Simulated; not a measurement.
Reaction (SMILES): CC[CH-]C=O → CC(C)[C-]=O
Geometries: B3LYP-D3(BJ)/def2-TZVP minima from the program, one conformer each, not searched for the lowest. Frequencies are from the program.

Quantity: isomerisation energy (0 K, with B3LYP-D3(BJ) harmonic zero-point energies), in eV. Correlated levels leave the core frozen unless marked. No spin-orbit coupling. Non-relativistic. Anions need diffuse functions: aug- sets have them; def2-D sets add few; the other sets have none. CBS marks a two-point X^-3 extrapolation of the correlation energy; Hartree-Fock from the larger set. The bracket is a focal-point correction in the basis named.

```csv
level,program,isomerisation energy (eV)
HF/cc-pVTZ,unnamed code,1.17
HF/cc-pVQZ,unnamed code,1.16
```

Task: What does RI-MP2/CBS(aug-cc-pVTZ,aug-cc-pVQZ)+[CCSD(T)-MP2]/aug-cc-pVDZ give?

Result: 1.11 eV, so HF/cc-pVQZ differs from it by 0.05 eV.
